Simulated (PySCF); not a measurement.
Gas-phase reaction: SeF4 + 2 H → H2Se + 2 F2

Energies from PySCF (xtb for GFN2), thermal terms from the rigid-rotor harmonic-oscillator model, ideal gas at 1 bar. † marks an energy on the PBE0/def2-TZVP geometry and frequencies; other levels use their own. Open shells (unrestricted): H (multiplicity 2); the rest are closed-shell singlets. GFN2 has no spin-polarisation term. Se: all electrons, no relativistic terms. Warning, point group unlike the PBE0 one: SeF4 (GFN2-xTB).

GFN2-xTB gives ΔH°(298 K) = 218 kJ.

Problem. What do PBE/def2-TZVP†, PBE0/def2-QZVP†, ωB97X-V/def2-TZVP† give?

Solution. PBE/def2-TZVP†: 386 kJ; PBE0/def2-QZVP†: 405 kJ; ωB97X-V/def2-TZVP†: 382 kJ. For scale, ΔH°(298 K) is 218 kJ at this level, 382 kJ at ωB97M-V/def2-TZVP†, and runs from 218 to 462 kJ over the 20 levels computed († marks an energy on the PBE0/def2-TZVP geometry).
